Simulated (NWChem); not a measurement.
C$_{3}$H$_{6}$OSi; SMILES C=C1C[SiH2]O1

```xyz
11

C      0.1536     2.2154     0.0000
C      0.0203     0.8901     0.0000
C     -1.2224     0.0073     0.0000
Si     0.0576    -1.3739     0.0000
O      1.0789     0.0007     0.0000
H     -0.7300     2.8540     0.0000
H      1.1447     2.6726     0.0000
H     -1.8509     0.1192     0.8958
H     -1.8509     0.1192    -0.8958
H      0.2087    -2.2175     1.2183
H      0.2087    -2.2175    -1.2183
```
Atoms are numbered in this order, from 1.

Computed with NWChem. Pople sets run with spherical d functions. All runs use the structure optimised with PBE0/def2-SVP. Level: PBE0/6-31G* with SMD (1 M gas to 1 M solution), gas-phase geometry. Reactions with the solvent are ignored.

```csv
solvent,dielectric constant,solvation free energy (kcal/mol),cavity-dispersion-structure term (kcal/mol),dipole in solution (D)
water,78.4,-1.5,3.7,3.03
cyclohexanone,15.6,-3.5,0.1,2.84
ethylene glycol,40.2,-1.4,3.7,3.02
dimethyl sulfoxide,46.8,-2.9,0.9,2.88
1-octanol,9.86,-3.3,1.1,2.92
methanol,32.6,-3.9,1.2,3.01
```
